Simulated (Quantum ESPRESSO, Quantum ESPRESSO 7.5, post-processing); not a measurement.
# GaN/SiC(110) interfaces, stepped through the in-plane cubic lattice constant

Aim: how the results for GaN/SiC(110) interfaces change with the in-plane cubic lattice constant.

Program: Quantum ESPRESSO 7.5. Level of theory: plane-wave DFT, PBE, GBRV ultrasoft pseudopotentials. Results are calculated unless marked as measured.

Most raw output is cut from this account.

### Step 1. Starting point

The structure is orthorhombic, space group Imm2 (No. 44). The conventional cell has a = 3.069 Å, b = 3.313 Å, c = 4.340 Å, α = 90.00°, β = 90.00°, γ = 90.00°. Nearest to Ga lie 4 N at 1.88 to 1.98 Å. Nearest to N lie 4 Ga at 1.88 to 1.98 Å. Farther neighbours and most contacts between anions are not listed.

Structure file:

```cif
data_structure
_symmetry_space_group_name_H-M 'P 1'
_symmetry_Int_Tables_number 1
_cell_length_a 4.3400
_cell_length_b 3.0688
_cell_length_c 3.3125
_cell_angle_alpha 90.000
_cell_angle_beta 90.000
_cell_angle_gamma 90.000
_cell_volume 44.12
loop_
_atom_site_label
_atom_site_type_symbol
_atom_site_fract_x
_atom_site_fract_y
_atom_site_fract_z
_atom_site_occupancy
Ga1 Ga 0.00000 0.00000 0.00000 1
N2 N 0.25000 0.50000 0.00000 1
Ga3 Ga 0.50000 0.50000 0.50000 1
N4 N 0.75000 0.00000 0.50000 1
```

Set-up: Each bulk cell keeps the common in-plane lattice and relaxes along the normal and in its atoms; the superlattice is stacked from these relaxed cells and held, so that both halves are the crystals whose edges are computed. Edges are hung on the mean electrostatic potential over one period in the middle of each half. Fermi-Dirac smearing of 0.002 Ry; edges are taken by band count, which loses its meaning where this level closes a crystal's gap.

Members 4.411, 4.447, 4.483 and 4.519 took the same steps and show in the table alone.

### Step 2. Relaxing cell and ions, 4.34 Å

What the set-up leaves free in this member is relaxed.

File m0.first.relax.in:

```
&control
  prefix = 'm0.first.relax'
  outdir = './out'
  pseudo_dir = './pseudo'
  nstep = 70
  forc_conv_thr = 0.0004
  calculation = 'vc-relax'
/
&system
  ibrav = 0
  nat = 4
  ntyp = 2
  ecutwfc = 48
  ecutrho = 240
  occupations = 'smearing'
  smearing = 'fd'
  degauss = 0.002
/
&electrons
  conv_thr = 1e-09
  mixing_beta = 0.4
  electron_maxstep = 120
/
&ions
/
&cell
  cell_dofree = 'z'
  press_conv_thr = 0.4
/
ATOMIC_SPECIES
  Ga  69.7230  ga_pbe_v1.4.uspp.F.UPF
  N   14.0070  n_pbe_v1.2.uspp.F.UPF
CELL_PARAMETERS angstrom
  4.34000000000000 0.00000000000000 0.00000000000000
  0.00000000000000 3.06884343034962 0.00000000000000
  0.00000000000000 0.00000000000000 3.31250959871938
ATOMIC_POSITIONS crystal
  Ga  0.000000000000 0.000000000000 0.000000000000
  N   0.250000000000 0.500000000000 0.000000000000
  Ga  0.500000000000 0.500000000000 0.500000000000
  N   0.750000000000 0.000000000000 0.500000000000
K_POINTS automatic
  3 4 4 0 0 0
```

Run with:

```sh
$ OMP_NUM_THREADS=1 mpirun -n 4 pw.x -nk 2 -in m0.first.relax.in > m0.first.relax.out
```

It took 26 s on 4 MPI ranks of Intel Xeon at 2.70GHz, shared host; peak memory 0.31 GiB; 1.7 min of CPU time.

Relaxation path:

```tsv
step	energy less that of the first step (eV)	largest force (eV/Å)	volume (Å³)
1	0.0000	0.8204	44.12
2	-0.0406	0.3164	43.87
3	-0.0486	0.0336	43.93
4	-0.0494	0.0038	44.05
5	-0.0495	0.0022	44.10
6	-0.0495	0.0022	44.10
```

```tsv
cell as run	before	after	change
a (Å)	4.340	4.340	+0.0 %
b (Å)	3.069	3.069	-0.0 %
c (Å)	3.313	3.311	-0.0 %
volume (Å³/atom)	11.03	11.03	-0.0 %
```

The atoms that moved most (Å, as changes of fractional coordinates times the final cell):

```tsv
atom	dx	dy	dz	length
Ga3	-0.030	0.000	0.000	0.030
N4	0.030	0.000	0.000	0.030
N2	0.030	0.000	0.000	0.030
Ga1	-0.030	0.000	0.000	0.030
```

Final coordinates:

```xyz
4
Lattice="4.3400 0.0000 0.0000 0.0000 3.0688 0.0000 0.0000 0.0000 3.3114" Properties=species:S:1:pos:R:3 pbc="T T T"
Ga   -0.0303    0.0000    0.0000
N     1.1153    1.5344    0.0000
Ga    2.1397    1.5344    1.6557
N     3.2853    0.0000    1.6557
```

 The last row is no step: it is a fresh SCF in the final cell with a new plane-wave basis, +0 meV from the row before.

Read from the output:

```
free energy  : -11851.6283 eV
Fermi energy : 12.52 eV
```

### Step 3. Self-consistent run, 4.34 Å

A bulk run at that cell gives the reference energy and levels.

File m0.first.bulk.in:

```
&control
  prefix = 'm0.first.bulk'
  outdir = './out'
  pseudo_dir = './pseudo'
  calculation = 'scf'
  tprnfor = .true.
/
&system
  ibrav = 0
  nat = 4
  ntyp = 2
  ecutwfc = 40
  ecutrho = 200
  occupations = 'smearing'
  smearing = 'fd'
  degauss = 0.002
  nbnd = 28
/
&electrons
  conv_thr = 1e-09
  mixing_beta = 0.4
  electron_maxstep = 120
/
ATOMIC_SPECIES
  Ga  69.7230  ga_pbe_v1.4.uspp.F.UPF
  N   14.0070  n_pbe_v1.2.uspp.F.UPF
CELL_PARAMETERS angstrom
  4.34000000000000 0.00000000000000 0.00000000000000
  0.00000000000000 3.06884343000000 0.00000000000000
  0.00000000000000 0.00000000000000 3.31138444800000
ATOMIC_POSITIONS crystal
  Ga  -0.006978295600 0.000000000000 0.000000000000
  N   0.256978751500 0.500000000000 0.000000000000
  Ga  0.493020725700 0.500000000000 0.500000000000
  N   0.756978818300 0.000000000000 0.500000000000
K_POINTS automatic
  6 8 8 0 0 0
```

Run with:

```sh
$ OMP_NUM_THREADS=1 mpirun -n 4 pw.x -nk 4 -in m0.first.bulk.in > m0.first.bulk.out
```

Elapsed: 19 s, on 4 MPI ranks; peak memory 0.33 GiB; 74 s of CPU time.

Numbers from this step:

| Property | Result |
| --- | --- |
| free energy | -11851.5985 eV |
| Fermi energy | 12.45 eV |
| valence top, on the run's zero | 11.67 eV |
| conduction bottom, on the run's zero | 13.31 eV |
| gap by band count | 1.638 eV |

### Step 4. Electrostatic potential, 4.34 Å

plot_num = 11 writes the bare and Hartree potential, from which vacuum levels or, in a crystal, the mean potential are read.

File m0.first.bulk.pot.in:

```
&inputpp
  prefix = 'm0.first.bulk'
  outdir = './out'
  filplot = 'm0.first.bulk.pot.dat'
  plot_num = 11
/
```

Run with:

```sh
$ OMP_NUM_THREADS=1 mpirun -n 4 pp.x -in m0.first.bulk.pot.in > m0.first.bulk.pot.out
```

Run time: 1.5 s. Hardware: 4 MPI ranks; peak memory 0.09 GiB.

Electrostatic potential energy of an electron; zero at the highest filled level of the SCF mesh. Table of potential energy, planar mean by z:

```tsv
z (Å)	potential energy, planar mean (eV)
0.00	-12.3
0.11	-11.8
0.22	-10.2
0.33	-8.10
0.44	-5.81
0.55	-3.82
0.66	-2.37
0.77	-1.56
0.88	-1.56
0.99	-2.37
1.10	-3.82
1.21	-5.81
1.32	-8.10
1.43	-10.2
1.55	-11.8
1.66	-12.3
1.77	-11.8
1.88	-10.2
1.99	-8.10
2.10	-5.81
2.21	-3.82
2.32	-2.37
2.43	-1.56
2.54	-1.56
2.65	-2.37
2.76	-3.82
2.87	-5.81
2.98	-8.10
3.09	-10.2
3.20	-11.8
```

### Step 5. Variable-cell relaxation, 4.34 Å

System of this step: SiC, held at a = 4.34 Å in the (110) plane. It takes space group Imm2 (No. 44, orthorhombic). The conventional cell has a = 3.069 Å, b = 3.120 Å, c = 4.340 Å, α = 90.00°, β = 90.00°, γ = 90.00°. Si has 4 C at 1.88 to 1.90 Å nearest. C has 4 Si at 1.88 to 1.90 Å nearest. Farther neighbours are not listed.

File m0.relax.in:

```
&control
  prefix = 'm0.relax'
  outdir = './out'
  pseudo_dir = './pseudo'
  nstep = 70
  forc_conv_thr = 0.0004
  calculation = 'vc-relax'
/
&system
  ibrav = 0
  nat = 4
  ntyp = 2
  ecutwfc = 48
  ecutrho = 240
  occupations = 'smearing'
  smearing = 'fd'
  degauss = 0.002
/
&electrons
  conv_thr = 1e-09
  mixing_beta = 0.4
  electron_maxstep = 120
/
&ions
/
&cell
  cell_dofree = 'z'
  press_conv_thr = 0.4
/
ATOMIC_SPECIES
  Si  28.0850  si_pbe_v1.uspp.F.UPF
  C   12.0110  c_pbe_v1.2.uspp.F.UPF
CELL_PARAMETERS angstrom
  4.34000000000000 0.00000000000000 0.00000000000000
  0.00000000000000 3.06884343034962 0.00000000000000
  0.00000000000000 0.00000000000000 3.12009311563645
ATOMIC_POSITIONS crystal
  Si  0.000000000000 0.000000000000 0.000000000000
  C   0.250000000000 0.500000000000 0.000000000000
  Si  0.500000000000 0.500000000000 0.500000000000
  C   0.750000000000 0.000000000000 0.500000000000
K_POINTS automatic
  3 4 4 0 0 0
```

Run with:

```sh
$ OMP_NUM_THREADS=1 mpirun -n 4 pw.x -nk 2 -in m0.relax.in > m0.relax.out
```

Elapsed: 9.6 s, on 4 MPI ranks; peak memory 0.29 GiB; 37 s of CPU time.

Step by step:

```tsv
step	energy less that of the first step (eV)	largest force (eV/Å)	volume (Å³)
1	0.0000	0.1289	41.56
2	-0.0018	0.0008	41.40
3	-0.0018	0.0006	41.40
4	-0.0018	0.0006	41.40
```

```tsv
cell as run	before	after	change
a (Å)	4.340	4.340	+0.0 %
b (Å)	3.069	3.069	-0.0 %
c (Å)	3.120	3.108	-0.4 %
volume (Å³/atom)	10.39	10.35	-0.4 %
```

Final coordinates:

```xyz
4
Lattice="4.3400 0.0000 0.0000 0.0000 3.0688 0.0000 0.0000 0.0000 3.1084" Properties=species:S:1:pos:R:3 pbc="T T T"
Si   -0.0027    0.0000    0.0000
C     1.0877    1.5344    0.0000
Si    2.1673    1.5344    1.5542
C     3.2577    0.0000    1.5542
```

 The last row is no step: it is a fresh SCF in the final cell with a new plane-wave basis, +0 meV from the row before.

This step gave:

```
free energy  : -574.5435 eV
Fermi energy : 10.14 eV
```

### Step 6. SCF with pw.x, 4.34 Å

File m0.bulk.in:

```
&control
  prefix = 'm0.bulk'
  outdir = './out'
  pseudo_dir = './pseudo'
  calculation = 'scf'
  tprnfor = .true.
/
&system
  ibrav = 0
  nat = 4
  ntyp = 2
  ecutwfc = 40
  ecutrho = 200
  occupations = 'smearing'
  smearing = 'fd'
  degauss = 0.002
  nbnd = 12
/
&electrons
  conv_thr = 1e-09
  mixing_beta = 0.4
  electron_maxstep = 120
/
ATOMIC_SPECIES
  Si  28.0850  si_pbe_v1.uspp.F.UPF
  C   12.0110  c_pbe_v1.2.uspp.F.UPF
CELL_PARAMETERS angstrom
  4.34000000000000 0.00000000000000 0.00000000000000
  0.00000000000000 3.06884343000000 0.00000000000000
  0.00000000000000 0.00000000000000 3.10837685200000
ATOMIC_POSITIONS crystal
  Si  -0.000614616300 0.000000000000 0.000000000000
  C   0.250614043000 0.500000000000 0.000000000000
  Si  0.499385464500 0.500000000000 0.500000000000
  C   0.750615108800 0.000000000000 0.500000000000
K_POINTS automatic
  6 8 8 0 0 0
```

Run with:

```sh
$ OMP_NUM_THREADS=1 mpirun -n 4 pw.x -nk 4 -in m0.bulk.in > m0.bulk.out
```

Elapsed: 8.3 s, on 4 MPI ranks; peak memory 0.29 GiB.

Read from the output:

```
free energy                          : -574.6172 eV
Fermi energy                         : 10.09 eV
valence top, on the run's zero       : 9.501 eV
conduction bottom, on the run's zero : 10.78 eV
gap by band count                    : 1.275 eV
```

### Step 7. Potential by pp.x, 4.34 Å

File m0.bulk.pot.in:

```
&inputpp
  prefix = 'm0.bulk'
  outdir = './out'
  filplot = 'm0.bulk.pot.dat'
  plot_num = 11
/
```

Run with:

```sh
$ OMP_NUM_THREADS=1 mpirun -n 4 pp.x -in m0.bulk.pot.in > m0.bulk.pot.out
```

The job ended after 1.3 s (4 MPI ranks; peak memory 0.09 GiB).

Electrostatic potential energy of an electron; zero at the highest filled level of the SCF mesh. The potential energy, planar mean by z:

z (Å), potential energy, planar mean (eV) and a bar from the least value:
```
     0.00      -12.1 
     0.12      -11.5 ##
     0.23      -10.1 ######
     0.35       -8.1 #############
     0.46       -6.0 ####################
     0.58       -4.3 ##########################
     0.69       -3.2 #############################
     0.81       -3.0 ##############################
     0.92       -3.6 ############################
     1.04       -5.1 #######################
     1.15       -7.0 ################
     1.27       -9.2 ##########
     1.38      -10.9 ####
     1.50      -11.9 
     1.61      -11.9 
     1.73      -10.9 ####
     1.84       -9.2 ##########
     1.96       -7.0 ################
     2.07       -5.1 #######################
     2.19       -3.6 ############################
     2.30       -3.0 ##############################
     2.42       -3.2 #############################
     2.53       -4.3 ##########################
     2.65       -6.0 ####################
     2.76       -8.1 #############
     2.88      -10.1 ######
     2.99      -11.5 ##
```

### Step 8. Ground state, 4.34 Å

The self-consistent run of this member.

System of this step: GaN/SiC(110) superlattice, 6 + 6 layers, a = 4.34 Å in the plane. The cell holds 24 atoms: 6 Ga, 6 N, 6 Si and 6 C. Its edges and angles: a = 4.340 Å, b = 3.069 Å, c = 19.259 Å, α = 90.0°, β = 90.0°, γ = 90.0°. The structure's axis is c.

File m0.scf.in:

```
&control
  prefix = 'm0.scf'
  outdir = './out'
  pseudo_dir = './pseudo'
  calculation = 'scf'
  tprnfor = .true.
/
&system
  ibrav = 0
  nat = 24
  ntyp = 4
  ecutwfc = 40
  ecutrho = 200
  occupations = 'smearing'
  smearing = 'fd'
  degauss = 0.002
/
&electrons
  conv_thr = 1e-08
  mixing_beta = 0.4
  electron_maxstep = 160
  mixing_mode = 'TF'
  mixing_ndim = 12
/
ATOMIC_SPECIES
  Ga  69.7230  ga_pbe_v1.4.uspp.F.UPF
  N   14.0070  n_pbe_v1.2.uspp.F.UPF
  Si  28.0850  si_pbe_v1.uspp.F.UPF
  C   12.0110  c_pbe_v1.2.uspp.F.UPF
CELL_PARAMETERS angstrom
  4.34000000000000 0.00000000000000 0.00000000000000
  0.00000000000000 3.06884343000000 0.00000000000000
  0.00000000000000 0.00000000000000 19.25928390000000
ATOMIC_POSITIONS crystal
  Ga  -0.006978295600 0.000000000000 0.000000000000
  N   0.256978751500 0.500000000000 0.000000000000
  Ga  0.493020725700 0.500000000000 0.085968524718
  N   0.756978818300 0.000000000000 0.085968524718
  Ga  -0.006978295600 0.000000000000 0.171937049435
  N   0.256978751500 0.500000000000 0.171937049435
  Ga  0.493020725700 0.500000000000 0.257905574153
  N   0.756978818300 0.000000000000 0.257905574153
  Ga  -0.006978295600 0.000000000000 0.343874098870
  N   0.256978751500 0.500000000000 0.343874098870
  Ga  0.493020725700 0.500000000000 0.429842623588
  N   0.756978818300 0.000000000000 0.429842623588
  Si  -0.000614616300 0.000000000000 0.515811148305
  C   0.250614043000 0.500000000000 0.515811148305
  Si  0.499385464500 0.500000000000 0.596509290255
  C   0.750615108800 0.000000000000 0.596509290255
  Si  -0.000614616300 0.000000000000 0.677207432204
  C   0.250614043000 0.500000000000 0.677207432204
  Si  0.499385464500 0.500000000000 0.757905574153
  C   0.750615108800 0.000000000000 0.757905574153
  Si  -0.000614616300 0.000000000000 0.838603716102
  C   0.250614043000 0.500000000000 0.838603716102
  Si  0.499385464500 0.500000000000 0.919301858051
  C   0.750615108800 0.000000000000 0.919301858051
K_POINTS automatic
  4 6 1 0 0 0
```

Run with:

```sh
$ OMP_NUM_THREADS=1 mpirun -n 4 pw.x -nk 2 -in m0.scf.in > m0.scf.out
```

The job ended after 3.3 min (4 MPI ranks; peak memory 0.85 GiB; 13 min of CPU time).

Read from the output:

```
free energy  : -37278.3968 eV
Fermi energy : 11.64 eV
```

### Step 9. Potential by pp.x, 4.34 Å

File m0.pot.in:

```
&inputpp
  prefix = 'm0.scf'
  outdir = './out'
  filplot = 'm0.pot.dat'
  plot_num = 11
/
```

Run with:

```sh
$ OMP_NUM_THREADS=1 mpirun -n 4 pp.x -in m0.pot.in > m0.pot.out
```

It took 2 s on 4 MPI ranks; peak memory 0.27 GiB; 6.4 s of CPU time.

Electrostatic potential energy of an electron; zero at the Fermi level. The potential energy, planar mean by z:

z (Å), potential energy, planar mean (eV) and a bar from the least value:
```
      0.0      -13.5 
      0.5       -5.9 #####################
      1.0       -3.7 ###########################
      1.5      -12.4 ###
      2.0       -8.9 #############
      2.5       -2.6 ##############################
      3.0       -9.6 ###########
      3.5      -11.8 #####
      4.0       -3.3 ############################
      4.5       -6.4 ####################
      5.0      -13.2 #
      5.5       -5.2 #######################
      6.0       -3.9 ##########################
      6.5      -12.7 ##
      7.0       -8.2 ###############
      7.5       -2.7 ##############################
      8.0      -10.2 #########
      8.5      -11.1 #######
      9.0       -3.0 #############################
      9.5       -7.2 #################
     10.0      -12.7 ##
     10.5       -5.3 #######################
     11.0       -6.5 ###################
     11.5      -12.9 ##
     12.0       -6.2 ####################
     12.5       -5.7 #####################
     13.0      -12.8 ##
     13.5       -7.1 ##################
     14.0       -5.0 #######################
     14.5      -12.5 ###
     15.0       -8.0 ###############
     15.5       -4.5 #########################
     16.0      -12.0 ####
     16.5       -9.0 ############
     17.0       -4.1 ##########################
     17.5      -11.4 ######
     18.0      -10.0 ##########
     18.5       -3.8 ###########################
     19.0      -10.7 ########
```

### Step 10. The line-up

Bulk edges are hung on the mean potential of each side.

Numbers from this step:

* mean potential in the stack, first crystal: 3.934 eV
* valence top over the bulk's mean potential, first crystal: 6.648 eV
* conduction bottom over the bulk's mean potential, first crystal: 8.286 eV
* slope of the running mean in the stack, first crystal: 0.005964 eV/Å
* period along the stack, first crystal: 3.311 Å
* mean potential in the stack, second crystal: 3.270 eV
* valence top over the bulk's mean potential, second crystal: 7.403 eV
* conduction bottom over the bulk's mean potential, second crystal: 8.679 eV
* slope of the running mean in the stack, second crystal: 0.001026 eV/Å
* period along the stack, second crystal: 3.108 Å

### Step 11. Relaxing cell and ions, 4.376 Å

System of this step: GaN, held at a = 4.376 Å in the (110) plane. Symmetry: Imm2, No. 44, orthorhombic system. Conventional cell: a = 3.094 Å, b = 3.297 Å, c = 4.376 Å, α = 90.00°, β = 90.00°, γ = 90.00°. Nearest to Ga lie 4 N at 1.89 to 1.98 Å. Nearest to N lie 4 Ga at 1.89 to 1.98 Å. Farther neighbours and most contacts between anions are not listed.

File m1.first.relax.in:

```
&control
  prefix = 'm1.first.relax'
  outdir = './out'
  pseudo_dir = './pseudo'
  nstep = 70
  forc_conv_thr = 0.0004
  calculation = 'vc-relax'
/
&system
  ibrav = 0
  nat = 4
  ntyp = 2
  ecutwfc = 48
  ecutrho = 240
  occupations = 'smearing'
  smearing = 'fd'
  degauss = 0.002
/
&electrons
  conv_thr = 1e-09
  mixing_beta = 0.4
  electron_maxstep = 120
/
&ions
/
&cell
  cell_dofree = 'z'
  press_conv_thr = 0.4
/
ATOMIC_SPECIES
  Ga  69.7230  ga_pbe_v1.4.uspp.F.UPF
  N   14.0070  n_pbe_v1.2.uspp.F.UPF
CELL_PARAMETERS angstrom
  4.37600000000000 0.00000000000000 0.00000000000000
  0.00000000000000 3.09429927447233 0.00000000000000
  0.00000000000000 0.00000000000000 3.29728530687772
ATOMIC_POSITIONS crystal
  Ga  0.000000000000 0.000000000000 0.000000000000
  N   0.250000000000 0.500000000000 0.000000000000
  Ga  0.500000000000 0.500000000000 0.500000000000
  N   0.750000000000 0.000000000000 0.500000000000
K_POINTS automatic
  3 4 4 0 0 0
```

Run with:

```sh
$ OMP_NUM_THREADS=1 mpirun -n 4 pw.x -nk 2 -in m1.first.relax.in > m1.first.relax.out
```

It took 25 s on 4 MPI ranks; peak memory 0.31 GiB; 97 s of CPU time.

The steps of the relaxation:

```tsv
step	energy less that of the first step (eV)	largest force (eV/Å)	volume (Å³)
1	0.0000	0.6376	44.65
2	-0.0254	0.2532	44.41
3	-0.0304	0.0278	44.44
4	-0.0310	0.0017	44.53
5	-0.0310	0.0017	44.58
6	-0.0307	0.0016	44.58
```

```tsv
cell as run	before	after	change
a (Å)	4.376	4.376	+0.0 %
b (Å)	3.094	3.094	-0.0 %
c (Å)	3.297	3.292	-0.1 %
volume (Å³/atom)	11.16	11.15	-0.1 %
```

The atoms that moved most (Å, as changes of fractional coordinates times the final cell):

```tsv
atom	dx	dy	dz	length
Ga1	-0.024	0.000	0.000	0.024
N2	0.024	0.000	0.000	0.024
N4	0.024	0.000	0.000	0.024
Ga3	-0.024	0.000	0.000	0.024
```

The relaxed structure:

```cif
data_structure
_symmetry_space_group_name_H-M 'P 1'
_symmetry_Int_Tables_number 1
_cell_length_a 4.3760
_cell_length_b 3.0943
_cell_length_c 3.2924
_cell_angle_alpha 90.000
_cell_angle_beta 90.000
_cell_angle_gamma 90.000
_cell_volume 44.58
loop_
_atom_site_label
_atom_site_type_symbol
_atom_site_fract_x
_atom_site_fract_y
_atom_site_fract_z
_atom_site_occupancy
Ga1 Ga 0.99453 0.00000 0.00000 1
N2 N 0.25547 0.50000 0.00000 1
Ga3 Ga 0.49453 0.50000 0.50000 1
N4 N 0.75547 0.00000 0.50000 1
```

 The last row is no step: it is a fresh SCF in the final cell with a new plane-wave basis, +0 meV from the row before.

This step gave:

| Quantity | Value |
| --- | --- |
| free energy | -11851.7077 eV |
| Fermi energy | 12.21 eV |

### Step 12. Ground state, 4.376 Å

File m1.first.bulk.in:

```
&control
  prefix = 'm1.first.bulk'
  outdir = './out'
  pseudo_dir = './pseudo'
  calculation = 'scf'
  tprnfor = .true.
/
&system
  ibrav = 0
  nat = 4
  ntyp = 2
  ecutwfc = 40
  ecutrho = 200
  occupations = 'smearing'
  smearing = 'fd'
  degauss = 0.002
  nbnd = 28
/
&electrons
  conv_thr = 1e-09
  mixing_beta = 0.4
  electron_maxstep = 120
/
ATOMIC_SPECIES
  Ga  69.7230  ga_pbe_v1.4.uspp.F.UPF
  N   14.0070  n_pbe_v1.2.uspp.F.UPF
CELL_PARAMETERS angstrom
  4.37600000000000 0.00000000000000 0.00000000000000
  0.00000000000000 3.09429927400000 0.00000000000000
  0.00000000000000 0.00000000000000 3.29240588200000
ATOMIC_POSITIONS crystal
  Ga  -0.005467337300 0.000000000000 0.000000000000
  N   0.255467206200 0.500000000000 0.000000000000
  Ga  0.494533154700 0.500000000000 0.500000000000
  N   0.755466976500 0.000000000000 0.500000000000
K_POINTS automatic
  6 8 8 0 0 0
```

Run with:

```sh
$ OMP_NUM_THREADS=1 mpirun -n 4 pw.x -nk 4 -in m1.first.bulk.in > m1.first.bulk.out
```

It took 15 s on 4 MPI ranks; peak memory 0.33 GiB; 56 s of CPU time.

Read from the output:

* free energy: -11851.6783 eV
* Fermi energy: 12.31 eV
* valence top, on the run's zero: 11.44 eV
* conduction bottom, on the run's zero: 13.10 eV
* gap by band count: 1.655 eV

(Continued in part 2 of 3.)

[Logs are printed without paths, hosts, clocks, repeated set-up lines and the standing remarks that a program may print on its own settings, such as how far it seeks lower states.]

[Hosts, paths, dates, database ids (printed as entryN), source tags and the programs' standing remarks are cut or masked in the printed files.]

[Maps of the electrostatic potential energy from the unnamed code leave out the sawtooth potential of an applied field or a dipole correction, so their vacuum need not be flat; planar profiles and work functions include it.]
